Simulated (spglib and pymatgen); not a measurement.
**Tm$_{2}$NiGe$_{6}$: a form to analyse**

Tm₂NiGe₆: orthorhombic, a = 4.0208 Å, b = 3.9967 Å, c = 21.2150 Å, α = 90.00°, β = 90.00°, γ = 90.00°.

Q: Compute d for (-1 2 0) and (023) and their interplanar angle.

A: d(-1 2 0) = 1.790 Å, d(023) = 1.923 Å, angle between normals 30.5°; both lie in the zone [6 3 -2].

Q: Give the spacings of the planes (1 2 -2) and (232) and the angle between them.

A: d(1 2 -2) = 1.765 Å, d(232) = 1.104 Å, angle between normals 17.1°; both lie in the zone [10 -6 -1].

Q: Give the spacings of the planes (130) and (031) and the angle between them.

A: d(130) = 1.265 Å, d(031) = 1.330 Å, angle between normals 18.7°; both lie in the zone [3 -1 3].

The structure is the DFT-relaxed one (GGA, GGA+U or r2SCAN) of Materials Project entry mp-1205942. (spglib and pymatgen; tolerance 0.01 Å.)
